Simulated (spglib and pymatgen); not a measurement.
```
CELL_PARAMETERS angstrom
      9.75469     0.00000     0.00000
     -4.87734     8.44781     0.00000
      0.00000     0.00000     7.13408
ATOMIC_POSITIONS crystal
  La 0.74756 0.00000 0.25000
  La 0.25244 0.00000 0.75000
  La 0.74756 0.74756 0.75000
  La 0.25244 0.25244 0.25000
  La 0.00000 0.74756 0.25000
  La 0.00000 0.25244 0.75000
  La 0.33333 0.66667 0.50000
  La 0.66667 0.33333 0.50000
  La 0.66667 0.33333 0.00000
  La 0.33333 0.66667 0.00000
  Cu 0.00000 0.00000 0.50000
  Cu 0.00000 0.00000 0.00000
  Pb 0.39434 0.00000 0.25000
  Pb 0.60566 0.00000 0.75000
  Pb 0.39434 0.39434 0.75000
  Pb 0.60566 0.60566 0.25000
  Pb 0.00000 0.39434 0.25000
  Pb 0.00000 0.60566 0.75000
```

Convert this structure to an XYZ file.


```xyz
18
Lattice="9.7547 0.0000 0.0000 -4.8773 8.4478 0.0000 0.0000 0.0000 7.1341" Properties=species:S:1:pos:R:3 pbc="T T T"
La     7.2922     0.0000     1.7835
La     2.4625     0.0000     5.3506
La     3.6461     6.3152     5.3506
La     1.2312     2.1326     1.7835
La    -3.6461     6.3152     1.7835
La    -1.2312     2.1326     5.3506
La     0.0000     5.6319     3.5670
La     4.8773     2.8159     3.5670
La     4.8773     2.8159     0.0000
La     0.0000     5.6319     0.0000
Cu     0.0000     0.0000     3.5670
Cu     0.0000     0.0000     0.0000
Pb     3.8467     0.0000     1.7835
Pb     5.9080     0.0000     5.3506
Pb     1.9233     3.3313     5.3506
Pb     2.9540     5.1165     1.7835
Pb    -1.9233     3.3313     1.7835
Pb    -2.9540     5.1165     5.3506
```

Structure: Materials Project mp-1188578, relaxed with DFT. By spglib and pymatgen, symprec 0.01 Å.
